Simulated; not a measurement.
Worked example: zone-centre phonon calculation of Ta₃Ge (Fm-3m, 4 atoms in the cell).

Level of theory: PBE (plane waves, PAW).

```
Ta3Ge
1.0
    0.00000     3.46996     3.46996
    3.46996     0.00000     3.46996
    3.46996     3.46996     0.00000
Ge Ta
1 3
Direct
  0.00000   0.00000   0.00000
  0.50000   0.50000   0.50000
  0.25000   0.25000   0.25000
  0.75000   0.75000   0.75000
```

Reference input (self-consistent single point, DFT, PBE, plane waves, default PAW files): basis.ecutwfc = 420 eV; kpoints.mp_grid.grid = 8 8 8; hamiltonian.xc = pbe; hamiltonian.pseudopotentials = {kind: paw} (the program's default PAW files); scf.occupations.method = cold; scf.occupations.width = 0.1 eV. This run's input differs from it in these lines:

```diff
@@ -24,6 +24,6 @@
     width: 0.1
-output:
-  forces: true
-  eigenvalues: true
-  stress: true
+  convergence:
+    dr2_threshold: 1.0e-04 eV
+phonons:
+  method: dfpt
```

Log, with long lists cut:

```
SCF iter   1: F=—  HF=-34090.208488 eV  |F-HF|=—  |Δ(HF+E_count)|=         —  Δρ=6.10e-3  dr2=5.41e-2  ethr=1.77e-3  ⟨swp⟩=4.6  Hψ=7476  notcnv=0
all-band conjugate gradients solve this SCF's bands
preconditioner: auto → Kerker (q_TF=auto, 2.529 Å⁻¹)
SCF iter   2: F=—  HF=-34090.202689 eV  |F-HF|=—  |Δ(HF+E_count)|=   5.80e-3  S|Δr|=    0.00e0  Δρ=3.07e-3  dr2=1.07e-2  ethr=1.02e-4  ⟨swp⟩=1.0  Hψ=2361  notcnv=0
SCF iter   3: F=—  HF=-34090.201623 eV  |F-HF|=—  |Δ(HF+E_count)|=   1.07e-3  S|Δr|=    0.00e0  Δρ=5.90e-4  dr2=2.27e-4  ethr=2.01e-5  ⟨swp⟩=2.0  Hψ=2236  notcnv=0  defer=2
SCF iter   4: F=—  HF=-34090.201646 eV  |F-HF|=—  |Δ(HF+E_count)|=   2.29e-5  S|Δr|=    0.00e0  Δρ=1.48e-4  dr2=9.37e-6  ethr=1.89e-7  ⟨swp⟩=11.3  Hψ=15612  notcnv=0
SCF iter   5: F=-34090.201633 eV  HF=-34090.201633 eV  |F-HF|=3.93e-7  |Δ(HF+E_count)|=   1.27e-5  S|Δr|=    0.00e0  Δρ=5.26e-5  dr2=1.79e-6  ethr=1.77e-8  ⟨swp⟩=10.4  Hψ=16342  notcnv=0
SCF 1 converged in 5 iterations: F = -34090.201633 eV  dr2 = 1.79e-6
DFPT response loops at Γ: preconditioner auto → Kerker (q_TF=auto, 2.529 Å⁻¹) (partly filled bands, converged f_vac=0.000) …
Stability not checked (fill_not_monotonic)
Free energy (F): -34090.201633 eV
Internal energy: -34090.193218 eV  (E = F + TS)
E sigma→0 (E₀):  -34090.198828 eV
Entropy (-TS):   -0.008415 eV (-2.104 meV/atom)
Fermi energy:    14.630240 eV
   [... lines left out ...]
  ASR residual: 1.776e-2 → 0.000e0 eV/Å²; symmetrization residual: 1.044e-6 eV/Å²
  ASR residual per site (eV/Å²): 1.78e-2 6.21e-3 7.34e-4 7.34e-4
  Γ frequencies (cm⁻¹): -28.62 -28.62 -28.62 0.00 0.00 0.00 84.29 84.29 84.29 120.65 120.65 120.65
  non-analytic LO–TO correction: not included (Born effective charges unavailable; polar crystals: no LO–TO splitting at Γ)
```

The run converged in 5 iterations. 

Summary of the result:
```
Item                                                                                                 Result
--------------------------------------------------------  -------------------------------------------------
Free energy E − TS (on the zero of these files)                                              -34090.2016 eV
Fermi level (on the code's own zero)                                                               14.63 eV
Zone-centre frequencies (cm⁻¹; negative means imaginary)  -29, -29, -29, 0, 0, 0, 84, 84, 84, 121, 121, 121
```

The starting cell was generated: these elements placed on a structure prototype, without a prior relaxation; it need not be a known phase or ordering of this composition. Spin polarisation is off.

Cost on one core of a shared machine: roughly 40 s.

Keys are those of the program.
